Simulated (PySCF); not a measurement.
Gas-phase reaction: MoO2Cl2 + 3 O → MoO3 + 2 ClO

Method: PySCF energies (xtb for GFN2) plus ideal-gas RRHO corrections (1 bar). S°(298 K) at PBE0/def2-TZVP differs from the NASA 1993 table for MoO3 (+7 J/mol/K); whether the harmonic model or the table's entry is off was not settled. † marks an energy on the PBE0/def2-TZVP geometry and frequencies; other levels use their own. Open shells (unrestricted): O (multiplicity 3, electronic degeneracy 9), ClO (multiplicity 2, electronic degeneracy 4); the rest are closed-shell singlets. GFN2 has no spin-polarisation term. Spin-orbit splitting is ignored; it lowers the true energy and changes the entropy of O, ClO. B3LYP is the form with VWN-RPA correlation. Mo: scalar-relativistic def2 core potential, no spin-orbit coupling. The harmonic model lacks anharmonicity and excited electronic states, which grow with temperature; levels with a mode under 35 cm⁻¹ are left out. Strong static correlation: MoO3. Soft modes under 120 cm⁻¹ make the harmonic entropy rough for MoO2Cl2.

```json
[
 {"level": "B3LYP/def2-TZVP†", "ΔE electronic, kJ": "-285", "ΔH°(298 K), kJ": "-281", "ΔS°(298 K), J/K": "-86", "ΔG°(600 K), kJ": "-227"},
 {"level": "BLYP/def2-TZVP†", "ΔE electronic, kJ": "-390", "ΔH°(298 K), kJ": "-386", "ΔS°(298 K), J/K": "-86", "ΔG°(600 K), kJ": "-331"},
 {"level": "GFN2-xTB", "ΔE electronic, kJ": "-1121", "ΔH°(298 K), kJ": "-1118", "ΔS°(298 K), J/K": "-90", "ΔG°(600 K), kJ": "-1062"},
 {"level": "M06-2X/def2-TZVP†", "ΔE electronic, kJ": "-236", "ΔH°(298 K), kJ": "-233", "ΔS°(298 K), J/K": "-86", "ΔG°(600 K), kJ": "-178"},
 {"level": "PBE/def2-SVP", "ΔE electronic, kJ": "-374", "ΔH°(298 K), kJ": "-371", "ΔS°(298 K), J/K": "-87", "ΔG°(600 K), kJ": "-316"},
 {"level": "PBE0/def2-SVP†", "ΔE electronic, kJ": "-205", "ΔH°(298 K), kJ": "-201", "ΔS°(298 K), J/K": "-86", "ΔG°(600 K), kJ": "-146"},
 {"level": "r2SCAN/def2-TZVP†", "ΔE electronic, kJ": "-291", "ΔH°(298 K), kJ": "-288", "ΔS°(298 K), J/K": "-86", "ΔG°(600 K), kJ": "-233"},
 {"level": "LDA/def2-TZVP†", "ΔE electronic, kJ": "-589", "ΔH°(298 K), kJ": "-586", "ΔS°(298 K), J/K": "-86", "ΔG°(600 K), kJ": "-531"},
 {"level": "ωB97X-V/def2-TZVP†", "ΔE electronic, kJ": "-264", "ΔH°(298 K), kJ": "-261", "ΔS°(298 K), J/K": "-86", "ΔG°(600 K), kJ": "-206"}
]
```
ΔH° is lowest at GFN2-xTB and highest at PBE0/def2-SVP†. No reference value is set beside these.
